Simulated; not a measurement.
Subject: the reaction energy. Reaction: 12 BAs (zinc blende) → 10 As (R-3m) + 2 B6As (R-3m). A negative value means that the right-hand side lies lower.

As (R-3m), 2 atoms in the cell, k-point mesh 12×12×12 on the run's own vectors. Conventional cell: a = b = 3.7842 Å, c = 10.1021 Å, α = β = 90.00°, γ = 120.00°.

B6As (R-3m), 14 atoms in the cell; this is a cell from a database of computed structures that this text hasn't matched to a measured one, k-point mesh 8×8×8 on the run's own vectors.
```
AsB6
1.0
    3.05639     1.76461     3.93625
   -3.05639     1.76461     3.93625
    0.00000    -3.52922     3.93625
B As
12 2
Direct
  0.98410   0.98410   0.67505
  0.01590   0.01590   0.32495
  0.98410   0.67505   0.98410
  0.01590   0.32495   0.01590
  0.67505   0.98410   0.98410
  0.32495   0.01590   0.01590
  0.72763   0.17813   0.17813
  0.27237   0.82187   0.82187
  0.17813   0.17813   0.72763
  0.82187   0.82187   0.27237
  0.17813   0.72763   0.17813
  0.82187   0.27237   0.82187
  0.39887   0.39887   0.39887
  0.60113   0.60113   0.60113
```

BAs (zinc blende, F-43m), 2 atoms in the cell, k-point mesh 12×12×12 on the run's own vectors.
```yaml
crystal:
  lattice:
    - [0.00000, 2.38209, 2.38209]
    - [2.38209, 0.00000, 2.38209]
    - [2.38209, 2.38209, 0.00000]
  atoms:
    - { symbol: B, position: [0.00000, 0.00000, 0.00000] }
    - { symbol: As, position: [0.75000, 0.75000, 0.75000] }
```

All numbers come from an electronic-structure code, plane waves with PAW, its PAW set soft_1, cutoff 420 eV, 500 eV for r2SCAN. The structures are at rest with PBE+D3(BJ); other levels are single points on them. HSE06 runs on coarser k-point meshes, mended by the PBE difference between the two meshes. Neutral cells; Fermi-Dirac smearing of at most 0.05 eV in the solids, energies taken to zero width. The lattices are those relaxed with PBE+D3(BJ), so at other levels the solids can be strained, which adds to the spread. A dispersion term (D3(BJ), or D4 for r2SCAN) was computed beside these levels and is taken off wherever the name lacks it. Static lattices, no vibrational contributions. The structures are the rest points that the relaxations reached, not proven lowest.

Levels: PBE, PBE+D3(BJ), r2SCAN, r2SCAN+D4, HSE06, HSE06+D3(BJ).

### Question
At which levels does the right-hand side lie lower?

### Answer
downhill: PBE (-1.71), PBE+D3(BJ) (-1.43), r2SCAN (-0.08); uphill: r2SCAN+D4 (0.16), HSE06 (0.11), HSE06+D3(BJ) (0.44) (values in eV; within 0.05 eV of zero counts as too close to call). The levels span 2.15 eV, from PBE (-1.71) to HSE06+D3(BJ) (0.44). They disagree on the sign.
